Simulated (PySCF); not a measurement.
Gas-phase reaction: 2 BF → BF₂ + B

Method: PySCF energies plus ideal-gas RRHO corrections (1 bar). Table values come from the NASA 1993 polynomials. After a fit of one offset per element over all species, the range-separated, M06-2X, PBE0/def2-QZVP and CCSD(T)/def2-TZVPP enthalpies, where run, lie to one side of the table for BF₂ (+92 kJ/mol): a fault of the table's entry, another state or a shared error of the levels is possible; this was not checked at source. † marks an energy on the PBE0/def2-TZVP geometry and frequencies; other levels use their own. CCSD(T) freezes the core. 6-31G* has spherical d functions here. Open shells (unrestricted): BF₂ (multiplicity 2), B (multiplicity 2, electronic degeneracy 6); the rest are closed-shell singlets. Spin-orbit splitting is ignored; it lowers the true energy and changes the entropy of B. For this reaction the table lies outside the span of B3LYP, CCSD(T), M06-2X, MP2, PBE0, r2SCAN, ωB97M-V, ωB97X-V in their largest bases here; which side is off was not settled. CCSD(T) isn't extrapolated to the basis-set limit; its ΔH°(298 K) is 278.4 kJ in def2-SVP and 283.1 kJ in def2-TZVPP. The harmonic model lacks anharmonicity and excited electronic states, which grow with temperature; levels with a mode under 35 cm⁻¹ are left out. The table's entry may be an old estimate for BF, BF₂ (not checked at source).

ΔH° and ΔS° at 298 K: table 202 kJ, 0 J/K; CCSD(T)/def2-SVP† 278 kJ, -1 J/K; HF/6-31G* 184 kJ, -1 J/K; HF/def2-TZVP† 190 kJ, -1 J/K.

Task: With the heat capacities included, give log10 K at 500, 600, 1000, 2000, 2500 K for each.

Result: 
| T (K) | table | CCSD(T)/def2-SVP† | HF/6-31G* | HF/def2-TZVP† |
|---|---|---|---|---|
| 500 | -21.1 | -29.1 | -19.2 | -19.9 |
| 600 | -17.6 | -24.2 | -16.0 | -16.6 |
| 1000 | -10.4 | -14.5 | -9.6 | -9.9 |
| 2000 | -5.1 | -7.1 | -4.7 | -4.8 |
| 2500 | -4.0 | -5.6 | -3.7 | -3.8 |
Ten kJ in ΔG° is worth 1.04 decades in K at 500 K and 0.21 at 2500 K. Holding ΔH° and ΔS° at their 298 K values would give -4.2 (table), -5.9 (CCSD(T)/def2-SVP†), -3.9 (HF/6-31G*) at 2500 K.
